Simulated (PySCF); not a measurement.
Gas-phase reaction: 2 AsH₂ + H₂ → 2 AsH₃

Energies from PySCF, thermal terms from the rigid-rotor harmonic-oscillator model, ideal gas at 1 bar. † marks an energy on the PBE0/def2-TZVP geometry and frequencies; other levels use their own. MP2 freezes the core. 6-31G* has spherical d functions here. Open shells (unrestricted): AsH₂ (multiplicity 2); the rest are closed-shell singlets. B3LYP is the form with VWN-RPA correlation. As: all electrons, no relativistic terms. AsH₂: computed as isolated molecules; such fragments, hydroxides, amides, oligomers or adducts are transient or little studied in the gas. MP2 isn't extrapolated to the basis-set limit; its ΔH°(298 K) is -184.5 kJ in def2-SVP and -193.6 kJ in def2-TZVPP. The harmonic model lacks anharmonicity and excited electronic states, which grow with temperature; levels with a mode under 35 cm⁻¹ are left out.

ΔH° and ΔS° at 298 K: B3LYP/6-31G* -178 kJ, -135 J/K; B3LYP/def2-TZVP† -180 kJ, -135 J/K; BLYP/def2-TZVP† -176 kJ, -135 J/K; HF/6-31G* -104 kJ, -136 J/K; HF/def2-TZVP† -101 kJ, -135 J/K; MP2/def2-SVP† -184 kJ, -135 J/K.

**Question.** With the heat capacities included, give log10 K (1 bar) at 800, 1000, 1200, 1800, 2500 K from B3LYP/6-31G*, B3LYP/def2-TZVP†, BLYP/def2-TZVP†, HF/6-31G*, HF/def2-TZVP†, MP2/def2-SVP†.

**Answer.** 
```tsv
T (K)	B3LYP/6-31G*	B3LYP/def2-TZVP†	BLYP/def2-TZVP†	HF/6-31G*	HF/def2-TZVP†	MP2/def2-SVP†
800	4.3	4.4	4.2	-0.6	-0.7	4.7
1000	1.9	2.0	1.8	-2.0	-2.1	2.3
1200	0.3	0.4	0.3	-3.0	-3.0	0.6
1800	-2.2	-2.2	-2.3	-4.5	-4.5	-2.0
2500	-3.6	-3.6	-3.7	-5.3	-5.2	-3.5
```
